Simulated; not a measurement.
A zone-centre phonon calculation of Zr (P6_3/mmc, 2 atoms in the cell) with the program.

Method: PBE, PAW files (plane waves).

```
Zr
1.0
    1.62308    -2.81125     0.00000
    1.62308     2.81125     0.00000
    0.00000     0.00000     5.17575
Zr
2
Cartesian
  1.62308   0.93708   1.29394
  1.62308  -0.93708   3.88181
```

Reference input (self-consistent single point, DFT, PBE, plane waves, PAW files): basis.ecutwfc = 420 eV; kpoints.mp_grid.grid = 12 12 7; hamiltonian.xc = pbe; hamiltonian.pseudopotentials = {kind: paw} (the program's default PAW files); scf.occupations.method = gaussian; scf.occupations.width = 0.1 eV. This run's input differs from it in these lines:

Input for the program:
```diff
@@ -17,7 +17,5 @@
 scf:
-  occupations: { method: gaussian, width: 0.1 }
-output:
-  forces: true
-  eigenvalues: true
-  stress: true
+  occupations: { method: gaussian, width: 0.2 }
+phonons:
+  method: dfpt
```

Output, abridged:

```
SCF iter   1: F=—  HF=-8367.909202 eV  |F-HF|=—  |Δ(HF+E_count)|=         —  Δρ=2.88e-2  dr2=5.10e-1  ethr=3.10e-3  ⟨swp⟩=5.1  Hψ=25187  notcnv=0
all-band conjugate gradients solve this SCF's bands
automatic band count: the SCF goes on with 20 bands, as 16 were too few: they end inside the smearing window of the response
preconditioner: auto → Kerker (q_TF=auto, 2.437 Å⁻¹)
   [... lines left out ...]
SCF iter   6: F=—  HF=-8367.739178 eV  |F-HF|=—  |Δ(HF+E_count)|=   1.32e-7  Δρ=8.96e-6  dr2=2.62e-8  ethr=2.34e-9  ⟨swp⟩=2.9  Hψ=5566  notcnv=0  defer=197
SCF iter   7: F=—  HF=-8367.739178 eV  |F-HF|=—  |Δ(HF+E_count)|=   7.80e-9  Δρ=1.17e-6  dr2=4.73e-10  ethr=1.09e-10  ⟨swp⟩=1.1  Hψ=3266  notcnv=0  defer=197
SCF iter   8: F=—  HF=-8367.739178 eV  |F-HF|=—  |Δ(HF+E_count)|=  7.82e-11  Δρ=2.36e-7  dr2=1.39e-11  ethr=1.97e-12  ⟨swp⟩=2.2  Hψ=5173  notcnv=0  defer=197
SCF iter   9: F=-8367.739178 eV  HF=-8367.739178 eV  |F-HF|=1.82e-12  |Δ(HF+E_count)|=  3.64e-12  Δρ=3.04e-8  dr2=2.10e-13  ethr=1.00e-12  ⟨swp⟩=9.4  Hψ=13811  notcnv=0
SCF 1 converged in 9 iterations: F = -8367.739178 eV  dr2 = 2.10e-13
DFPT response loops at Γ: preconditioner auto → Kerker (q_TF=auto, 2.437 Å⁻¹) (partly filled bands, converged f_vac=0.000) …
Free energy (F): -8367.739178 eV
Internal energy: -8367.695728 eV  (E = F + TS)
E sigma→0 (E₀):  -8367.717453 eV
Entropy (-TS):   -0.043450 eV (-21.725 meV/atom)
Fermi energy:    13.731804 eV
--- Phonons (Γ-DFPT): 2 representative perturbations + reference, on 172 of 1008 k-points (Σ response iterations 6) ---
  k mesh reduced under 4 symmetry operations, with k and −k counted as one. Each operation leaves every solved displacement unchanged or reverses it
  ASR residual: 1.768e-5 → 0.000e0 eV/Å²; symmetrization residual: 1.141e-13 eV/Å²
  ASR residual per site (eV/Å²): 1.77e-5 1.77e-5
  Γ frequencies (cm⁻¹): 0.00 0.00 0.00 71.82 71.82 145.78
  non-analytic LO–TO correction: not included (Born effective charges unavailable; polar crystals: no LO–TO splitting at Γ)
```

The run converged in 9 iterations. 

Summary of the result:
* **Free energy E − TS (on the zero of these files)**: -8367.7392 eV
* **Fermi level (on the code's own zero)**: 13.73 eV
* **Zone-centre frequencies (cm⁻¹; negative means imaginary)**: 0, 0, 0, 72, 72, 146

The starting cell has typed, rounded lattice constants, without a prior relaxation at this level. Its lattice was rescaled by up to half a per cent.

Cost on one core of a shared machine: roughly 60 s.
